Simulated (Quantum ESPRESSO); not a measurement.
pw.x input (Quantum ESPRESSO 7.5; PBE, PseudoDojo standard norm-conserving files, scalar-relativistic):

```
&CONTROL
  calculation = 'scf'
  pseudo_dir = './pseudo'
  outdir = './out'
  tprnfor = .true.
  tstress = .true.
/
&SYSTEM
  ibrav = 0
  nat = 4
  ntyp = 3
  ecutwfc = 86.0
  ecutrho = 344.0
  occupations = 'smearing'
  smearing = 'fd'
  degauss = 0.002
  nbnd = 27
/
&ELECTRONS
  conv_thr = 4e-10
/
ATOMIC_SPECIES
Li 6.9400 Li.upf
Se 78.9710 Se.upf
Y 88.9058 Y.upf
CELL_PARAMETERS angstrom
  2.006256933843   1.158312980818   6.378533305000
 -2.006256933843   1.158312980818   6.378533305000
 -0.000000000000  -2.316625961636   6.378533305000
ATOMIC_POSITIONS crystal
Li   0.500000000000   0.500000000000   0.500000000000
Se   0.751806458900   0.751806458900   0.751806458900
Se   0.248193541100   0.248193541100   0.248193541100
Y   0.000000000000   0.000000000000   0.000000000000
K_POINTS automatic
8 8 8 0 0 0
```

End of the output:

```

[...]
     the Fermi energy is     8.7084 ev
!    total energy              =    -581.45194230 Ry
     estimated scf accuracy    <          1.6E-10 Ry
     smearing contrib. (-TS)   =      -0.00000000 Ry
     internal energy E=F+TS    =    -581.45194230 Ry
     The total energy is F=E-TS. E is the sum of the following terms:
     one-electron contribution =    -316.31327280 Ry
     hartree contribution      =     167.30133272 Ry
     xc contribution           =    -116.37442846 Ry
     ewald contribution        =    -316.06557376 Ry
     convergence has been achieved in  11 iterations
     Forces acting on atoms (cartesian axes, Ry/au):
     atom    1 type  1   force =     0.00000000    0.00000000    0.00000000
     atom    2 type  2   force =     0.00000000    0.00000000    0.00597430
     atom    3 type  2   force =     0.00000000    0.00000000   -0.00597430
     atom    4 type  3   force =    -0.00000000    0.00000000    0.00000000
     Total force =     0.008449     Total SCF correction =     0.000108
     Computing stress (Cartesian axis) and pressure
          total   stress  (Ry/bohr**3)                   (kbar)     P=       24.65
   0.00016827   0.00000000   0.00000000           24.75        0.00        0.00
   0.00000000   0.00016827   0.00000000            0.00       24.75        0.00
   0.00000000   0.00000000   0.00016614            0.00        0.00       24.44
```
In a gapped system the printed Fermi energy is only some level inside the gap.

Spin-orbit coupling is not included.

Geometry relaxed with PBEsol.
